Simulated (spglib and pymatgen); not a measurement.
# TbCO4: one structure

Space group P2₁2₁2₁ (No. 19); a = 4.8940 Å, b = 7.1694 Å, c = 8.7782 Å, α = 90.00°, β = 90.00°, γ = 90.00°

```csv
atom,site,symmetry,x,y,z
Tb,4a,1,0.0280,0.8781,0.3400
C,4a,1,0.4928,0.0485,0.1751
O,4a,1,0.0363,0.1920,0.3599
O,4a,1,0.4582,0.4505,0.2065
O,4a,1,0.2373,0.0760,0.1343
O,4a,1,0.6814,0.1170,0.0879
```

List the strongest reflections for Ag Kα radiation (λ = 0.560885 Å).

Simulated powder pattern, Ag Kα, λ = 0.560885 Å (kinematic, ideal powder, no thermal factors, no anomalous dispersion; the 30 strongest lines at most, above 1 %, up to 2θ = 30°):

```tsv
2θ (°)	d (Å)	I/Imax (%)	hkl
5.79	5.553	63	(011)
7.33	4.389	32	(002)
7.52	4.275	100	(101)
8.59	3.743	37	(012)
8.76	3.672	53	(111)
9.70	3.319	50	(021)
10.82	2.973	36	(112)
11.13	2.892	67	(120)
11.88	2.709	31	(013)
13.16	2.447	26	(200)
13.34	2.415	13	(122)
13.59	2.370	49	(113)
13.97	2.306	16	(031)
14.68	2.195	14	(004)
15.36	2.099	28	(032)+(014)
15.74	2.048	38	(212)
16.37	1.970	42	(221)
16.72	1.929	34	(132)+(114)
17.43	1.851	22	(033)
17.77	1.816	15	(213)
18.00	1.792	12	(040)
18.46	1.748	16	(124)
18.64	1.731	21	(133)
19.54	1.653	43	(141)+(105)
20.28	1.593	23	(232)+(214)
21.90	1.476	14	(233)
24.43	1.325	13	(225)
24.81	1.305	14	(126)
26.69	1.215	15	(145)+(107)
27.14	1.195	15	(341)+(305)
```

Coordinates from mp-1192272 of the Materials Project (computed, not measured). Analysis: spglib and pymatgen, 0.01 Å.
